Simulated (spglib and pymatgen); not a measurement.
## NdTaO4 in P2₁/c

Space group P2₁/c (No. 14); a = 7.616 Å, b = 5.488 Å, c = 7.719 Å, α = γ = 90.00°, β = 99.90°

| atom | site | symmetry | x | y | z |
|---|---|---|---|---|---|
| Nd | 4e | 1 | 0.3489 | 0.2232 | 0.1014 |
| Ta | 4e | 1 | 0.1652 | 0.7313 | 0.3064 |
| O | 4e | 1 | 0.6684 | 0.4907 | 0.1295 |
| O | 4e | 1 | 0.6164 | 0.0137 | 0.1696 |
| O | 4e | 1 | 0.1666 | 0.8512 | 0.0564 |
| O | 4e | 1 | 0.0592 | 0.4084 | 0.2006 |

**Question.** List all atoms of the conventional cell.

**Answer.** 24 atoms, in fractional coordinates:

| atom | x | y | z |
|---|---|---|---|
| Nd | 0.3489 | 0.2232 | 0.1014 |
| Nd | 0.3489 | 0.2768 | 0.6014 |
| Nd | 0.6511 | 0.7232 | 0.3986 |
| Nd | 0.6511 | 0.7768 | 0.8986 |
| Ta | 0.1652 | 0.7313 | 0.3064 |
| Ta | 0.1652 | 0.7687 | 0.8064 |
| Ta | 0.8348 | 0.2313 | 0.1936 |
| Ta | 0.8348 | 0.2687 | 0.6936 |
| O | 0.3316 | 0.5093 | 0.8705 |
| O | 0.3316 | 0.9907 | 0.3705 |
| O | 0.6684 | 0.0093 | 0.6295 |
| O | 0.6684 | 0.4907 | 0.1295 |
| O | 0.3836 | 0.5137 | 0.3304 |
| O | 0.3836 | 0.9863 | 0.8304 |
| O | 0.6164 | 0.0137 | 0.1696 |
| O | 0.6164 | 0.4863 | 0.6696 |
| O | 0.1667 | 0.6488 | 0.5564 |
| O | 0.1667 | 0.8512 | 0.0564 |
| O | 0.8333 | 0.1488 | 0.9436 |
| O | 0.8333 | 0.3512 | 0.4436 |
| O | 0.0592 | 0.0916 | 0.7006 |
| O | 0.0592 | 0.4084 | 0.2006 |
| O | 0.9408 | 0.5916 | 0.7994 |
| O | 0.9408 | 0.9084 | 0.2994 |

The structure is the DFT-relaxed one (GGA, GGA+U or r2SCAN) of Materials Project entry mp-18433. By spglib and pymatgen, symprec 0.01 Å.
